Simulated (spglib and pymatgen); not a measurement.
Fe2Mo4C structure problem

Space group Fd-3m, origin choice 1 (No. 227); a = 11.3363 Å, b = 11.3363 Å, c = 11.3363 Å, α = 90.00°, β = 90.00°, γ = 90.00°

```tsv
atom	site	symmetry	x	y	z
Fe	32e	.3m	0.3313	0.3313	0.3313
Mo	16c	.-3m	0.1250	0.1250	0.1250
Mo	48f	2.mm	0.0000	0.0000	0.3112
C	16d	.-3m	0.6250	0.6250	0.6250
```

Primitive lattice vectors (Å):
```
0.0000  5.6682  5.6682
5.6682  0.0000  5.6682
5.6682  5.6682  0.0000
```

Task: Compute the reciprocal basis b1, b2, b3 (a_i·b_j = 2π δ_ij).

Result: rows in 1/Å:
```
-0.5543   0.5543   0.5543
 0.5543  -0.5543   0.5543
 0.5543   0.5543  -0.5543
```

Zone volume 0.6811 Å⁻³.

Task: How many irreducible k-points remain of a Γ-centred 4×4×4 mesh, with time reversal?

Result: 8 of 64.

Structure: Materials Project mp-669355, relaxed with DFT. Analysis: spglib and pymatgen, 0.01 Å.
